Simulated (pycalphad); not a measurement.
# Effect of Cu content in Al-Cu

All values are pycalphad results on the COST 507 light-alloy database (1999) (1 atm), not direct measurements. The data set is of 1999 and partly superseded. Phase fractions are per mole of atoms.

```tsv
alloy	liquidus (°C)	first solid	solidus (°C)	phases at 627 °C
Al-12.95Cu (at.%)	581	fcc	548	liquid 1.00
Al-25.9Cu (at.%)	___	___	548	liquid 1.00
Al-51.8Cu (at.%)	850	ALCU_EPSILON	625	ALCU_EPSILON 0.88, liquid 0.12
Al-77.7Cu (at.%)	1045	bcc	1045	bcc 0.99, fcc 0.01
```

Task: Some entries are withheld; supply them.

Result: 
- Al-25.9Cu (at.%), liquidus (°C): 585
- Al-25.9Cu (at.%), first solid: ALCU_THETA

Database names, with the compositions (at.%) that they take in these runs: ALCU_THETA: Al 67 Cu 32; ALCU_EPSILON: Cu 54-57 Al 43-46.
